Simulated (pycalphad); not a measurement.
CALPHAD calculation (pycalphad, COST 507 light-alloy database (1999)), 1 atm. These are 1990s assessments: newer ones move some temperatures and phases. Phase fractions are per mole of atoms.

Question: Give the equilibrium state of Al-2.209Li-25.95Cu (wt.%) at 227 °C.

Answer: fcc, fraction 0.553, with 0.15 Li, 0.11 Cu wt.%; ALCULI_T1, fraction 0.323, with 5.6 Li, 51.1 Cu wt.%; ALCULI_TB, fraction 0.123, with 1.5 Li, 54.8 Cu wt.%.

Question: Give the equilibrium state of Al-2.209Li-25.95Cu (wt.%) at 552 °C.

Answer: liquid, fraction 0.949, with 2.2 Li, 27.0 Cu wt.%; fcc, fraction 0.051, with 1.6 Li, 3.1 Cu wt.%.

Database names, with the compositions (at.%) that they take in these runs: ALCULI_T1: Al 50 Li 25 Cu 25; ALCULI_TB: Al 60 Cu 32 Li 8.
